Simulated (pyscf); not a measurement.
This saddle point was located with ωB97X-D3(BJ)/def2-SVP in PySCF.

```
N
H 1 1.0189
B 1 1.4377 2 116.88
H 1 1.1553 2 119.01 3 -140.88
F 4 1.2855 1 142.40 2 -121.66
H 3 1.2060 1 117.51 2 -175.96
H 3 1.2070 6 122.02 1 179.00
Ge 1 2.0854 2 112.20 4 -85.60
H 8 1.5271 1 115.83 2 -165.24
H 8 1.5301 9 121.43 5 81.85
H 8 1.5648 9 104.95 5 -160.96
```
Charge 0, spin multiplicity 1.

Surface: singlet, charge 0. Lowest wavenumbers (cm⁻¹): 581i, 130, 166, 203, 301.

**Question.** Which two sides does it connect, and which bonds change?

**Answer.** H₂B–NH–GeH₃ (SMILES B[NH][GeH3]) + HF (SMILES F) ⇌ F–GeH₃ (SMILES [F][GeH3]) + H₂B–NH₂ (SMILES BN), a four-centre exchange read from left to right: Ge–N, F–H broken and F–Ge, H–N formed. At ωB97M-D3(BJ)/def2-TZVP it lies +20.6 kcal/mol from the left side and +35.9 kcal/mol from the right (each side as separated species at their lowest minima found). On the reactant side the descent ends in a complex, 5.5 kcal/mol under the separated species and 25.8 kcal/mol under the saddle at ωB97X-D3(BJ)/def2-TZVP. The same reactants have a lower exit, to H₂N–GeH₃ + H₂B–F (barrier +9.1 kcal/mol at ωB97M-D3(BJ)/def2-TZVP, against +20.6 kcal/mol here). This is the saddle that the search found; another between the same sides may lie lower. Elements up to Kr have no core potential and no relativistic terms here.
